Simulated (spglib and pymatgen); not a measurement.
```cif
data_Co2Zn6
_chemical_formula_sum 'Zn6 Co2'
_space_group_name_H-M_alt 'I4/mmm'
_space_group_IT_number 139
_space_group_name_Hall '-I 4 2'
_cell_length_a 3.58717
_cell_length_b 3.58717
_cell_length_c 7.93931
_cell_angle_alpha 90.000
_cell_angle_beta 90.000
_cell_angle_gamma 90.000
loop_
_atom_site_label
_atom_site_type_symbol
_atom_site_symmetry_multiplicity
_atom_site_Wyckoff_symbol
_atom_site_fract_x
_atom_site_fract_y
_atom_site_fract_z
_atom_site_occupancy
Zn1 Zn 4 d 0.00000 0.50000 0.25000 1
Zn2 Zn 2 b 0.00000 0.00000 0.50000 1
Co1 Co 2 a 0.00000 0.00000 0.00000 1
```

Problem. Which lines does a powder of this crystal give with Cu Kα radiation (λ = 1.54184 Å)?

Solution. Simulated powder pattern, Cu Kα, λ = 1.54184 Å (kinematic, ideal powder, no thermal factors, no anomalous dispersion; the 30 strongest lines at most, above 1 %, up to 2θ = 90°):

```json
[
 {"2θ (°)": "42.28", "I/Imax (%)": "100", "hkl": "(112)"},
 {"2θ (°)": "45.71", "I/Imax (%)": "20", "hkl": "(004)"},
 {"2θ (°)": "50.91", "I/Imax (%)": "28", "hkl": "(200)"},
 {"2θ (°)": "70.80", "I/Imax (%)": "20", "hkl": "(204)"},
 {"2θ (°)": "74.87", "I/Imax (%)": "8.2", "hkl": "(220)"},
 {"2θ (°)": "82.16", "I/Imax (%)": "13", "hkl": "(116)"},
 {"2θ (°)": "89.95", "I/Imax (%)": "20", "hkl": "(312)"}
]
```

Structure: Materials Project mp-971948, relaxed with DFT. Worked out with spglib and pymatgen to 0.01 Å.
